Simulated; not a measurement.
System: ZrOBr (charge 0, doublet). SMILES: [Br][Zr]=[O]
Geometry: optimised at B3LYP-D3(BJ)/def2-TZVP.

Property: size of the dipole moment, in D. Terms: STO-3G and 3-21G all-electron and non-relativistic; dispersion terms only where a functional's name holds one; UHF or UKS for open shells; spin-orbit terms left out; def2 sets with scalar-relativistic core potentials past Kr; 6-31G* and kin with 6d, 5d where marked; LANL2DZ with its own core potentials from Na on. First-principles rows: single points at B3LYP-D3(BJ) geometries.

| level | program | size of the dipole moment (D) |
|---|---|---|
| B3LYP/STO-3G | unnamed code | 3.99 |
| B3LYP/3-21G | unnamed code | 5.20 |
| B3LYP/LANL2DZ | unnamed code | 5.89 |
| B3LYP/def2-SVP | unnamed code | 5.00 |
| B3LYP/6-31G* with LANL2DZ past Ar | unnamed code | 5.68 |

No value to compare with is used here. The 5 habitual levels span 3.99 (B3LYP/STO-3G) to 5.89 D (B3LYP/LANL2DZ).

The sets are all those run for this method; left out are runs that failed, that the program found above a lower state of the same kind, or whose <S^2> lies over 0.5 above the pure value.
